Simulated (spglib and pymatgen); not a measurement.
ZrH₂ in Fm-3m

Space group Fm-3m (No. 225); a = b = c = 4.818 Å, α = β = γ = 90.00°

```csv
atom,site,symmetry,x,y,z
Zr,4a,m-3m,0.0000,0.0000,0.0000
H,8c,-43m,0.2500,0.2500,0.2500
```

In the conventional cell, repeated periodically, the H atom at (0.2500, 0.2500, 0.2500) of the first cell is removed; no atom relaxes.

Which space group has the crystal after this change?

Cubic, point group -43m (order 24, from 48), Pearson symbol cP11. (No energy is implied.) Sites in one of the equivalent settings:

Space group P-43m (No. 215); a = b = c = 4.818 Å, α = β = γ = 90.00°

```csv
atom,site,symmetry,x,y,z
Zr,4e,.3m,0.7500,0.7500,0.7500
H,3d,-42.m,0.0000,0.0000,0.5000
H,3c,-42.m,0.0000,0.5000,0.5000
H,1b,-43m,0.5000,0.5000,0.5000
```

The structure is the DFT-relaxed one (GGA, GGA+U or r2SCAN) of Materials Project entry mp-24155. (spglib and pymatgen; tolerance 0.01 Å.)
